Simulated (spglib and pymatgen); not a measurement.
Film: Eu2H3Br, P-3m1 (No. 164), a = b = 4.0692 Å, c = 7.0935 Å, α = β = 90.00°, γ = 120.00°.

Substrate: Ge, Fd-3m, origin choice 1 (No. 227), a = b = c = 5.6749 Å, α = β = γ = 90.00°; face (001).

Q: How well do low-index faces of Eu2H3Br match Ge (001)? Give a small common cell within about 3 % in length and 1 % in angle.

A: Several could match; the one computed here: lattice matching after Zur and McGill, cells up to 250 Å², about 3 % in length and 1 % in angle, strain as put on the film; geometry alone, chemistry at the interface ignored.

```json
[
 {"film face": "(001)", "film meshes": "8", "substrate meshes": "7", "area (Å²)": "112.7", "side 1 (Å)": "4.01", "side 2 (Å)": "28.09", "angle (°)": "90.0", "strain 1 (%)": "-1.4", "strain 2 (%)": "-0.4"},
 {"film face": "(100)", "film meshes": "4", "substrate meshes": "7", "area (Å²)": "112.7", "side 1 (Å)": "4.01", "side 2 (Å)": "28.09", "angle (°)": "90.0", "strain 1 (%)": "-1.4", "strain 2 (%)": "-1.0"},
 {"film face": "(110)", "film meshes": "4", "substrate meshes": "13", "area (Å²)": "209.3", "side 1 (Å)": "14.47", "side 2 (Å)": "14.47", "angle (°)": "90.0", "strain 1 (%)": "+2.6", "strain 2 (%)": "+2.0"},
 {"film face": "(012)", "film meshes": "2", "substrate meshes": "5", "area (Å²)": "80.5", "side 1 (Å)": "4.01", "side 2 (Å)": "20.06", "angle (°)": "90.0", "strain 1 (%)": "-1.4", "strain 2 (%)": "+0.3"}
]
```

Ge: The structure is the DFT-relaxed one (GGA, GGA+U or r2SCAN) of Materials Project entry mp-32.

Coordinates from mp-1018691 of the Materials Project (computed, not measured). (spglib and pymatgen; tolerance 0.01 Å.)
